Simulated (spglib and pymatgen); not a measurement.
Space group P4/nmm, origin choice 1 (No. 129); a = b = 4.9010 Å, c = 9.4547 Å, α = β = γ = 90.00°

```json
[
 {"atom": "Cs", "site": "2c", "symmetry": "4mm", "x": "0.0000", "y": "0.5000", "z": "0.3027"},
 {"atom": "Li", "site": "2c", "symmetry": "4mm", "x": "0.5000", "y": "0.0000", "z": "0.0806"},
 {"atom": "Cl", "site": "2c", "symmetry": "4mm", "x": "0.5000", "y": "0.0000", "z": "0.3286"},
 {"atom": "Cl", "site": "2a", "symmetry": "-4m2", "x": "0.0000", "y": "0.0000", "z": "0.0000"}
]
```

### Question
With the formal charges Cs +1, Li +1, Cl -1, give the electrostatic site potentials and the Ewald energy per formula unit.

### Answer
Ewald energy -17.01 eV per CsLiCl2 (-1642 kJ/mol). Potentials: Cs (2c) -7.08 V, Li (2c) -10.03 V, Cl (2c) 7.90 V, Cl (2a) 9.03 V (zero of potential: the cell average). This is the point-charge term alone, without repulsion, polarisation or covalency.

Coordinates from mp-23364 of the Materials Project (computed, not measured). Worked out with spglib and pymatgen to 0.01 Å.
